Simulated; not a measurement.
**Bethe-Salpeter calculation for Y2Ti2S2O5 (I4/mmm)**

How strongly are electron and hole bound in Y2Ti2S2O5 (I4/mmm), and what does that do to ε₂?

Program: an electronic-structure code. Level of theory: G0W0 and the Bethe-Salpeter equation on r2SCAN, plane waves, PAW. Results are calculated unless marked as measured.

## 1. The starting structure

Symmetry: I4/mmm, No. 139, tetragonal system. The conventional cell has a = 3.796 Å, b = 3.796 Å, c = 23.091 Å, α = 90.00°, β = 90.00°, γ = 90.00°. Nearest to Y lie 4 O at 2.46 Å and 5 S at 2.83 to 2.96 Å. Nearest to Ti lie 5 O at 1.81 to 1.96 Å and 1 S at 2.93 Å. Nearest to S lie 5 Y at 2.83 to 2.96 Å and 1 Ti at 2.93 Å. O has 2 Ti at 1.81 Å nearest. Nearest to O lie 2 Ti at 1.96 Å and 2 Y at 2.46 Å. Farther neighbours and most contacts between anions are not listed.

The cell and positions are those that the Materials Project relaxed with its own functionals (PBE, PBE+U or r2SCAN), kept fixed.

## 2. G0W0 for the gap opening

Now the one-shot GW correction: screening in the RPA, then the self-energy of the levels asked for. This step takes PAW set soft_1 files.

This step: G0W0 on r2SCAN, plane waves, PAW; PAW set soft_1.

Input file input.yaml:

```yaml
crystal:
  lattice:
    - [-1.898002, 1.898002, 11.54533]
    - [1.898002, -1.898002, 11.54533]
    - [1.898002, 1.898002, -11.54533]
  atoms:
    - { symbol: "Y", position: [0.666698, 0.666698, 0.0] }
    - { symbol: "Y", position: [0.333302, 0.333302, 0.0] }
    - { symbol: Ti, position: [0.921493, 0.921493, 0.0] }
    - { symbol: Ti, position: [0.078507, 0.078507, 0.0] }
    - { symbol: S, position: [0.794752, 0.794752, 0.0] }
    - { symbol: S, position: [0.205248, 0.205248, 0.0] }
    - { symbol: O, position: [0.0, 0.0, 0.0] }
    - { symbol: O, position: [0.900805, 0.400805, 0.5] }
    - { symbol: O, position: [0.599195, 0.099195, 0.5] }
    - { symbol: O, position: [0.400805, 0.900805, 0.5] }
    - { symbol: O, position: [0.099195, 0.599195, 0.5] }
kpoints:
  mp_grid: { grid: [6, 6, 6] }
hamiltonian:
  xc: r2scan
  pseudopotentials: { kind: paw, paw: { folder: soft_1 } }
scf:
  occupations: { method: fixed }
gw:
  n_empty_bands: 764
  ecut_chi: 160.0
  qp_bands: [v3, c3]
  qp_kpoints: band_edges
  screening: { model: contour_deformation }
```

On the command line:

```console
$ dft run input.yaml --threads 24 --pin off --max-ram 110592MiB --backend cuda --events-out ev --progress --plain --runs-dir out --devices 1 --max-vram 157GiB
```

Numbers of over 12 decimals in the logs are rounded to 6 here.

Log:

```text
GPUs: using 1 of 1 available (devices: 1).
Engine: dft, aarch64-unknown-linux-gnu
Pseudopotentials: kind: paw
Pseudopotential: Y, paw, valence charge 11, recommended cutoff 500 eV (meta_gga), soft_1/Y.paw
Pseudopotential: Ti, paw, valence charge 12, recommended cutoff 500 eV (meta_gga), soft_1/Ti.paw
Pseudopotential: S, paw, valence charge 6, recommended cutoff 500 eV (meta_gga), soft_1/S.paw
Pseudopotential: O, paw, valence charge 6, recommended cutoff 500 eV (meta_gga), soft_1/O.paw
Functional definition: r2SCAN
  parameter k0 = 0.174
  parameter k1 = 0.065
  parameter a1 = 4.9479
  exchange = r2scan_x(k0 = k0, k1 = k1, a1 = a1)
  correlation = r2scan_c
[...]
Crystal: 11 atoms, lattice volume = 166.364 Å³
Basis set: ecut = 500 eV, 4231 PW (Γ), exchange–correlation on 360×360×360 points (64 copies of the dense FFT grid, shifted against one another)
Bands: 55, of which v1, the nominal top of the filled ones, is band 44 counted from 1 (43 counted from 0)
Symmetry: 16 space group operations
Space group: I4/mmm (ITA 139), of the structure as read, at distance tolerance 5.5e-5 Å
k-points: 30 of 216
Non-local potential: Y, projectors of the file, l = 0: 3, l = 1: 2, l = 2: 2, l = 3: 1
Non-local potential: Ti, projectors of the file, l = 0: 3, l = 1: 2, l = 2: 3, l = 3: 1
Non-local potential: S, projectors of the file, l = 0: 2, l = 1: 2, l = 2: 1
Non-local potential: O, projectors of the file, l = 0: 2, l = 1: 2, l = 2: 1
PAW form: soft (Blöchl's): semilocal exchange-correlation on the pseudo side does not see the compensation charge
PAW frozen core: Y, regenerated for the run's functional (the file was generated under x = pbe(κ = 0.804, μ = 0.219515), c = pbe(β = 0.066725))
[...]
SCF iter   4: F=—  HF=-17405.006688 eV  |F-HF|=—  |Δ(HF+E_count)|=   4.07e-2  Δρ=1.12e-2  dr2=1.97e-1  dr2_τ=2.07e-2  ethr=2.70e-4  ⟨swp⟩=2.0  Hψ=2849  notcnv=0  defer=246
SCF iter   5: F=—  HF=-17404.978170 eV  |F-HF|=—  |Δ(HF+E_count)|=   2.85e-2  Δρ=1.97e-3  dr2=8.53e-3  dr2_τ=5.26e-4  ethr=2.24e-4  ⟨swp⟩=2.0  Hψ=2416  notcnv=0  defer=250
SCF iter   6: F=—  HF=-17404.980904 eV  |F-HF|=—  |Δ(HF+E_count)|=   2.73e-3  Δρ=6.98e-4  dr2=1.42e-3  dr2_τ=8.68e-5  ethr=9.69e-6  ⟨swp⟩=2.0  Hψ=2790  notcnv=0  defer=263
[...]
SCF iter   9: F=—  HF=-17404.981775 eV  |F-HF|=—  |Δ(HF+E_count)|=   5.11e-6  Δρ=4.00e-5  dr2=3.41e-6  dr2_τ=2.05e-7  ethr=9.60e-8  ⟨swp⟩=2.0  Hψ=2301  notcnv=0  defer=130
[...]
SCF 1 converged in 11 iterations: F = -17404.981780 eV  dr2 = 1.37e-8
[...]
SCF converged after 11 iterations
[...]
17    45      9.9416   -13.2885    -6.8912   -21.1985  0.7200    10.9840    10.9604  root
    17    46      9.9646   -13.2981    -6.9391   -21.2602  0.7191    11.0116    10.9877  root
    17    47     10.2666   -13.6800    -6.7951   -21.5223  0.7205    11.3396    11.3138  root
    19    42      7.3922   -18.6014     2.2179   -15.8022  0.7634     6.8051     6.8109  root
    19    43      7.9225   -18.5281     1.9973   -15.9076  0.7717     7.2936     7.2992  root
    19    44      8.0712   -19.1390     2.0480   -16.5752  0.7659     7.5517     7.5554  root
    19    45     10.1669   -13.7222    -6.8133   -21.6035  0.7223    11.2610    11.2349  root
    19    46     10.2052   -13.4355    -6.9869   -21.4479  0.7147    11.2561    11.2307  root
[...]
29    44      8.3784   -18.7179     1.9127   -16.1811  0.7752     7.7492     7.7543  root
    29    45      9.5394   -12.6917    -6.9492   -20.6474  0.7282    10.5672    10.5458  root
    29    46      9.5604   -12.7126    -6.9678   -20.6893  0.7277    10.5909    10.5693  root
    29    47     10.7563   -13.9003    -6.8488   -21.7516  0.7085    11.7869    11.7587  root
```

Run time: 4.1 min. Hardware: 1 × NVIDIA GB200 with 24 threads of Arm Neoverse V2, shared host; peak memory 8.5 GiB; 11 min of CPU time.

This step gave:

```
bands summed                                 : 808
RPA ε∞ on this mesh (eigenvalues)            : 5.664, 5.664, 5.762
plane waves in the screening matrix          : 787
q-points in the mesh                         : 216
G0W0 gap on the mesh                         : 2.788 eV
k of the valence top                         : 0, 0, 0
k of the conduction bottom                   : 0, 0, 0
starting gap on the mesh                     : 1.159 eV
Z at the valence top                         : 0.7752
Z at the conduction bottom                   : 0.7283
least direct G0W0 gap on the computed points : 2.788 eV
```

The gap on the mesh goes from 1.16 eV to 2.79 eV, a correction of +1.63 eV. Between the two edge states, bare exchange in place of the xc potential would open the gap by 10.49 eV, and correlation takes back 8.86 eV.

The least gap on the mesh changes by +1.629 eV; this is taken as a rigid shift (scissors) of the empty bands in the next step.

## 3. The Bethe-Salpeter equation

Light makes an electron and a hole together. The Bethe-Salpeter equation adds their screened attraction and their exchange, in a window of bands around the gap. The screening is rebuilt for this mesh, statically, with 270 empty bands and 150 eV, which need not match the G0W0 run that gave the shift.

This step: Bethe-Salpeter equation with static RPA screening on r2SCAN, plane waves, PAW; PAW set soft_1.

Edit input.yaml of step 2 so:

```diff
@@ -25,6 +25,14 @@
 gw:
-  n_empty_bands: 764
-  ecut_chi: 160.0
-  qp_bands: [v3, c3]
-  qp_kpoints: band_edges
-  screening: { model: contour_deformation }
+  n_empty_bands: 270
+  ecut_chi: 150
+  qp_bands: [v1, c1]
+  qp_kpoints: []
+  bse:
+    transition_bands: [v6, c6]
+    qp_source: scissors
+    spin: both
+    broadening: 0.15
+    e_max: 9
+    de: 0.1
+    n_excitons: 12
+    scissors: 1.629
```

Log:

```text
GPUs: using 1 of 1 available (devices: 1).
[...]
Crystal: 11 atoms, lattice volume = 166.364 Å³
Basis set: ecut = 500 eV, 4231 PW (Γ), exchange–correlation on 360×360×360 points (64 copies of the dense FFT grid, shifted against one another)
Bands: 55, of which v1, the nominal top of the filled ones, is band 44 counted from 1 (43 counted from 0)
[... 1 set-up line left out ...]
[...]
k-points: 30 of 216
[...]
SCF iter   1: F=—  HF=-17406.018195 eV  |F-HF|=—  |Δ(HF+E_count)|=         —  Δρ=4.89e-2  dr2=1.19e1  dr2_τ=5.30e-1  ethr=3.10e-3  ⟨swp⟩=5.4  Hψ=5680  notcnv=0  defer=233
[...]
SCF iter   6: F=—  HF=-17404.980904 eV  |F-HF|=—  |Δ(HF+E_count)|=   2.73e-3  Δρ=6.98e-4  dr2=1.42e-3  dr2_τ=8.68e-5  ethr=9.69e-6  ⟨swp⟩=2.0  Hψ=2790  notcnv=0  defer=263
[...]
SCF iter   9: F=—  HF=-17404.981775 eV  |F-HF|=—  |Δ(HF+E_count)|=   5.11e-6  Δρ=4.00e-5  dr2=3.41e-6  dr2_τ=2.05e-7  ethr=9.60e-8  ⟨swp⟩=2.0  Hψ=2301  notcnv=0  defer=130
[...]
SCF iter  11: F=-17404.981780 eV  HF=-17404.981780 eV  |F-HF|=1.55e-8  |Δ(HF+E_count)|=   4.90e-7  Δρ=2.49e-6  dr2=1.37e-8  dr2_τ=1.77e-9  ethr=1.14e-10  ⟨swp⟩=14.7  Hψ=6536  notcnv=0
SCF 1 converged in 11 iterations: F = -17404.981780 eV  dr2 = 1.37e-8
[...]
NSCF: frozen V_eff on 30 k-points, pencils in batches of 32, up to order 220
the band table was solved once the SCF had ended and its energy, with any forces and stress, was formed, with the checks that follow a solve (6615 applications of the Hamiltonian). They found nothing against the state; the energy, forces and stress were not computed again (output.eigenvalues in the input reference)
concurrent solve slots: 15 of 24 are kept, ahead of what memory takes: no pass of the eigensolver takes more rounds on 15
[...]
NSCF: frozen V_eff on 30 k-points
G₀W₀ screening: q 1/30
[... further progress lines ...]
BSE kernel: spin channel 1/2
BSE solve: spin channel 1/2
BSE kernel: spin channel 2/2
BSE solve: spin channel 2/2
[...]
SCF converged after 11 iterations
Free energy (F): -17404.981780 eV
[...]
Internal energy: -17404.981780 eV  (E = F + TS)
E sigma→0 (E₀):  -17404.981780 eV
Fermi energy:    8.378642 eV
[...]
--- Band table (eV; the first three rows and the last of 30) ---
  k-point 0: bands = [... 40 lower, 7.0845, 8.1002, 8.3786, 8.3786, 9.5380, 9.5618, 10.7514, 10.7514, ... 7 higher]
  k-point 1: bands = [... 40 lower, 6.6128, 7.3859, 7.9210, 8.1370, 10.1591, 10.2091, 10.2228, 10.4759, ... 7 higher]
  k-point 2: bands = [... 40 lower, 6.7599, 7.1355, 7.1836, 7.4405, 10.1668, 10.2653, 10.8671, 11.0922, ... 7 higher]
  k-point 29: bands = [... 40 lower, 7.0958, 8.0157, 8.3784, 8.3784, 9.5394, 9.5604, 10.7563, 10.7563, ... 7 higher]
--- G₀W₀: static screening alone, 216 q-points, 270 empty bands' worth ---
  eigenvalues of the whole cell's RPA ε∞ on this k-mesh (on a slab, of 1 + 4πα/V) = 5.6601, 5.6601, 5.7607; static W/v taken at q = 0 is 0.181965
  bands read: the sum over 314 bands ends inside a degenerate multiplet in 3 slots, whose members it reads at an even weight; the widest, k=0: bands 314 to 315 (counted from 1) at 1/2 each
  no quasiparticle row is asked (gw.qp_kpoints: []): no self-energy is formed
--- BSE, the full Hamiltonian: transition bands 39..50 (1-based), QP source scissors Δ = 1.6290 eV, η = 0.1500 eV ---
  direct gap over the transition bands E_g = 2.7884 eV
  independent-particle ε₂ (isotropic): the first peak in photon energy that reaches 0.5 of the largest value on the photon grid stands at 4.9000 eV
  singlet: D = 7776 transitions (at most N_k N_v N_c = 216·6·6), matrices of 60.48 MB by symmetry, their asymmetry as assembled 1.67e-13
    solver: dense (7776 poles)
    ε₂ (isotropic): the first peak in photon energy that reaches 0.5 of the largest value on the photon grid stands at 5.0000 eV
    lowest excitons Ω (binding E_g − Ω): Ω1 = 2.4885 eV (0.2999 eV) Ω2 = 2.4885 eV (0.2999 eV) Ω3 = 2.4898 eV (0.2986 eV)
  triplet (exchange-off; dark — its exciton energies are the physical product): D = 7776 transitions (at most N_k N_v N_c = 216·6·6), matrices of 60.48 MB by symmetry, their asymmetry as assembled 1.67e-13
    solver: dense (7776 poles)
[...]
```

It took 71 s on 1 × NVIDIA GB200 with 24 threads; peak memory 8 GiB.

bse_excitons.tsv:

```text
# bse excitons: channel = singlet, n_excitons = 12 (ranked ascending in energy_ev)
# transition_bands = [39, 50] (1-based inclusive; [v6, c6]), kernel dimension D = 7776 (at most N_k N_v N_c = 216 x 6 x 6), memory of the matrices that symmetry leaves = 60477696 bytes
# qp_source = scissors, shift_ev = 1.629000
# broadening_ev = 0.150000
# hamiltonian = full (excitation and de-excitation coupled)
# exchange_cutoff = 729.000 eV
# solver = dense
# direct_gap_ev = 2.788373
# matrix_asymmetry = 1.671849e-13
# rank	energy_ev	weight_ang2	binding_ev
1	2.488481	4.238353e-2	0.299892
2	2.488481	4.238353e-2	0.299892
3	2.489791	0.000000e0	0.298582
4	2.489791	0.000000e0	0.298582
5	2.577158	0.000000e0	0.211215
6	2.577158	0.000000e0	0.211215
7	2.577191	1.241386e-3	0.211182
8	2.577191	1.241386e-3	0.211182
9	2.651497	0.000000e0	0.136876
10	2.651497	0.000000e0	0.136876
11	2.651502	1.675647e-8	0.136871
12	2.651502	1.675647e-8	0.136871
```

Numbers from this step:

```
RPA ε∞ on this mesh (eigenvalues)                : 5.660, 5.660, 5.761
lowest singlet exciton                           : 2.488 eV
binding of the lowest state below the direct gap : 0.2999 eV
direct gap of the transition levels              : 2.788 eV
transitions in the window                        : 7776
lowest triplet exciton                           : 2.488 eV
triplet binding                                  : 0.3004 eV
```

The binding is 1.4 times the screened Coulomb term of one mesh cell (0.22 eV), so it is not shown settled.

The lowest singlet stands at 2.488 eV, 0.300 eV under the least direct gap on its mesh.

The ε₂ has structure finer than the step of the table below, so its rows give means over 0.5 eV, whole bins alone (the curve runs from 0 to 9 eV). Peaks (eV: height): BSE xx=yy 5.00: 2.28; BSE zz 5.10: 3.97; no interaction, no local fields xx=yy 5.40: 2.22, 6.40: 2.05; no interaction, no local fields zz 5.40: 4.77.

Lorentzian half-width 0.15 eV; transition window only. Limits: finite bands, cutoff and mesh; no spin-orbit coupling; exciton not shown settled in the k mesh. ε₂ against photon energy; means over each step:

| photon energy (eV) | BSE xx=yy | BSE zz | no interaction, no local fields xx=yy | no interaction, no local fields zz |
| --- | --- | --- | --- | --- |
| 0.5 | 0.00498 | 0.00710 | 0.00351 | 0.00534 |
| 1.0 | 0.0109 | 0.0154 | 0.00752 | 0.0114 |
| 1.5 | 0.0192 | 0.0266 | 0.0127 | 0.0191 |
| 2.0 | 0.0339 | 0.0445 | 0.0206 | 0.0302 |
| 2.5 | 0.0708 | 0.0795 | 0.0367 | 0.0486 |
| 3.0 | 0.256 | 0.193 | 0.0743 | 0.0871 |
| 3.5 | 0.750 | 0.727 | 0.304 | 0.236 |
| 4.0 | 1.14 | 2.22 | 0.604 | 0.752 |
| 4.5 | 1.60 | 3.35 | 1.06 | 2.14 |
| 5.0 | 2.08 | 3.65 | 1.59 | 3.54 |
| 5.5 | 1.84 | 2.10 | 2.13 | 4.22 |
| 6.0 | 1.30 | 0.895 | 1.79 | 1.98 |
| 6.5 | 0.498 | 0.337 | 1.54 | 0.679 |
| 7.0 | 0.149 | 0.163 | 0.501 | 0.321 |
| 7.5 | 0.0567 | 0.0765 | 0.120 | 0.156 |
| 8.0 | 0.0325 | 0.0390 | 0.0544 | 0.0625 |
| 8.5 | 0.0218 | 0.0266 | 0.0328 | 0.0377 |

## 4. Results

```json
{"direct gap of the transition levels": "2.788 eV", "lowest singlet exciton": "2.488 eV (not shown settled in the k mesh)", "binding of the lowest state below the direct gap": "0.300 eV (not shown settled in the k mesh)", "lowest triplet exciton": "2.488 eV (not shown settled in the k mesh)", "BSE settings": "6×6×6 mesh, bands v6 to c6, scissors 1.629 eV, screening to 150 eV, broadening 0.15 eV", "known limits": "not at the basis limit; no spin-orbit coupling"}
```

What this shows: The lowest singlet lies at 2.488 eV, 0.300 eV below the direct gap of 2.788 eV; all 12 listed states are dark or nearly so. The lowest triplet lies 1 meV below the lowest singlet, which need not be its partner. Averaged over the axes and within the window, the tallest peak of ε₂ lies at 5.4 eV without the electron-hole interaction and at 5.0 eV with it (not always the same feature), and its height goes from 3.1 to 2.8; the share of the area under ε₂ that lies below the direct gap goes from 1 % (broadening alone) to 1 %. One cell of this mesh carries a screened Coulomb term of about 0.22 eV (Madelung constant of a cube times e² over ε∞ and the supercell's size, a rough estimate for this lattice), and the binding is 1.4 times that, so this mesh alone does not show it settled. A rigid shift treats all transitions alike. In the G0W0 table the openings from the upper filled bands to the empty bands at the same k run from +1.08 to +1.79 eV (median +1.62), where the shift is +1.63 eV, so peaks stand off by such differences. Screening is static and electronic alone, with no phonons, and the spectrum holds only transitions inside the band window. The many-body steps are scalar-relativistic: spin-orbit coupling is not in them.

[Paths, hosts, dates, memory and timing lines, banners, echoed tables and standing remarks are left out of the program output.]

[Logs are printed without paths, hosts, clocks, repeated set-up lines and the standing remarks that a program may print on its own settings, such as how far it seeks lower states.]

[Runs of the session that timed out or met a known fault of the program may be left out.]

[Cells called generated may have been cut or substituted from an entry of the Crystallography Open Database or the Materials Project.]

[Hosts, paths, dates, database ids (printed as entryN), source tags and the programs' standing remarks are cut or masked in the printed files.]
